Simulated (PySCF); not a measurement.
Gas-phase reaction: AlH₃ + 2 HCl → AlHCl₂ + 4 H

Computed with PySCF and rigid-rotor harmonic-oscillator thermochemistry at 1 bar. † marks an energy on the PBE0/def2-TZVP geometry and frequencies. MP2 and CCSD(T) freeze the core. Open shells (unrestricted): H (multiplicity 2); the rest are closed-shell singlets. B3LYP is the form with VWN-RPA correlation. AlH₃, AlHCl₂: computed as isolated molecules; such fragments, hydroxides, amides, oligomers or adducts are transient or little studied in the gas. MP2 isn't extrapolated to the basis-set limit; its ΔH°(298 K) is 475.8 kJ in def2-SVP and 509.7 kJ in def2-TZVPP. CCSD(T) isn't extrapolated to the basis-set limit; its ΔH°(298 K) is 535.4 kJ in def2-SVP and 569.2 kJ in def2-TZVPP. The harmonic model lacks anharmonicity and excited electronic states, which grow with temperature; levels with a mode under 35 cm⁻¹ are left out.

```json
[
 {"level": "B3LYP/def2-TZVP†", "ΔE electronic, kJ": "629", "ΔH°(298 K), kJ": "582", "ΔS°(298 K), J/K": "166", "ΔG°(2000 K), kJ": "172"},
 {"level": "CCSD(T)/def2-SVP†", "ΔE electronic, kJ": "583", "ΔH°(298 K), kJ": "535", "ΔS°(298 K), J/K": "166", "ΔG°(2000 K), kJ": "126"},
 {"level": "M06-2X/def2-TZVP†", "ΔE electronic, kJ": "580", "ΔH°(298 K), kJ": "533", "ΔS°(298 K), J/K": "166", "ΔG°(2000 K), kJ": "123"},
 {"level": "MP2/def2-SVP†", "ΔE electronic, kJ": "523", "ΔH°(298 K), kJ": "476", "ΔS°(298 K), J/K": "166", "ΔG°(2000 K), kJ": "66"},
 {"level": "PBE/def2-TZVP†", "ΔE electronic, kJ": "583", "ΔH°(298 K), kJ": "535", "ΔS°(298 K), J/K": "166", "ΔG°(2000 K), kJ": "126"},
 {"level": "ωB97X-V/def2-TZVP†", "ΔE electronic, kJ": "604", "ΔH°(298 K), kJ": "556", "ΔS°(298 K), J/K": "166", "ΔG°(2000 K), kJ": "147"}
]
```
ΔH° is lowest at MP2/def2-SVP† and highest at B3LYP/def2-TZVP†. No reference value is set beside these.
